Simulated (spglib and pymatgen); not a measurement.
**PrFeGe₂ structure problem**

```cif
data_Fe4Ge8Pr4
_chemical_formula_sum 'Pr4 Fe4 Ge8'
_space_group_name_H-M_alt 'Cmcm'
_space_group_IT_number 63
_space_group_name_Hall '-C 2c 2'
_cell_length_a 4.33156
_cell_length_b 16.46450
_cell_length_c 4.34717
_cell_angle_alpha 90.000
_cell_angle_beta 90.000
_cell_angle_gamma 90.000
loop_
_atom_site_label
_atom_site_type_symbol
_atom_site_symmetry_multiplicity
_atom_site_Wyckoff_symbol
_atom_site_fract_x
_atom_site_fract_y
_atom_site_fract_z
_atom_site_occupancy
Pr1 Pr 4 c 0.00000 0.10584 0.75000 1
Fe1 Fe 4 c 0.00000 0.68715 0.25000 1
Ge1 Ge 4 c 0.00000 0.54607 0.25000 1
Ge2 Ge 4 c 0.00000 0.25169 0.25000 1
```

**Question.** Compute the powder pattern for Cu Kα radiation (λ = 1.54184 Å).

**Answer.** Simulated powder pattern, Cu Kα, λ = 1.54184 Å (kinematic, ideal powder, no thermal factors, no anomalous dispersion; the 30 strongest lines at most, above 1 %, up to 2θ = 90°):

| 2θ (°) | d (Å) | I/Imax (%) | hkl |
|---|---|---|---|
| 10.75 | 8.232 | 3.2 | (020) |
| 23.14 | 3.844 | 6.4 | (021) |
| 26.21 | 3.400 | 3.9 | (130) |
| 29.62 | 3.016 | 19 | (111) |
| 29.89 | 2.989 | 3.2 | (041) |
| 32.63 | 2.744 | 8.9 | (060) |
| 33.46 | 2.678 | 100 | (131) |
| 34.21 | 2.621 | 35 | (150) |
| 38.81 | 2.320 | 27 | (061) |
| 41.55 | 2.174 | 29 | (002) |
| 41.70 | 2.166 | 29 | (200) |
| 48.97 | 1.860 | 9.4 | (081) |
| 53.80 | 1.704 | 4.4 | (062) |
| 53.93 | 1.700 | 4.3 | (260) |
| 54.45 | 1.685 | 10.0 | (190) |
| 54.87 | 1.673 | 18 | (152) |
| 58.28 | 1.583 | 16 | (261) |
| 58.76 | 1.571 | 5.7 | (191) |
| 60.33 | 1.534 | 19 | (202) |
| 66.23 | 1.411 | 7.5 | (281) |
| 69.93 | 1.345 | 9.1 | (1 11 1) |
| 70.30 | 1.339 | 3.9 | (262) |
| 70.66 | 1.333 | 11 | (133) |
| 70.74 | 1.332 | 8.9 | (192) |
| 70.88 | 1.329 | 11 | (331) |
| 71.32 | 1.322 | 3.9 | (350) |
| 73.97 | 1.281 | 3.9 | (063) |
| 81.92 | 1.176 | 2.9 | (0 14 0) |
| 86.07 | 1.130 | 4.8 | (352) |
| 88.70 | 1.103 | 5.0 | (263) |

The structure is the DFT-relaxed one (GGA, GGA+U or r2SCAN) of Materials Project entry mp-978101. Analysis: spglib and pymatgen, 0.01 Å.
